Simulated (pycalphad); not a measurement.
CALPHAD calculation (pycalphad, COST 507 light-alloy database (1999)), 1 atm. The database dates from 1999; later assessments differ in places, in temperatures and in the compounds included. Phase fractions are per mole of atoms.

Q: Give the equilibrium state of Mg-17.85Cu (at.%) at 575 K.

A: CUMG2, fraction 0.535, with 33.3 Cu at.%; hcp, fraction 0.465, with <0.01 Cu at.%.

Database names, with the compositions (at.%) that they take in these runs: CUMG2: Mg 67 Cu 33.
